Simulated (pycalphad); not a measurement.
Computed with pycalphad from the COST 507 light-alloy database (1999), at 1 atm. These are 1990s assessments: newer ones move some temperatures and phases. Phase fractions are per mole of atoms.

Task: Give the equilibrium state of Cu-0.27Y (at.%) at 877 °C.

Result: FCC_A1, fraction 0.979, with <0.01 Y at.%; CU6Y, fraction 0.021, with 12.9 Y at.%.

Task: Give the equilibrium state of Cu-0.27Y (at.%) at 1002 °C.

Result: FCC_A1, fraction 0.945, with <0.01 Y at.%; LIQUID, fraction 0.055, with 4.9 Y at.%.

Database names, with the compositions (at.%) that they take in these runs: CU6Y: Cu 85-87 Y 13-15. FCC_A1 is fcc.
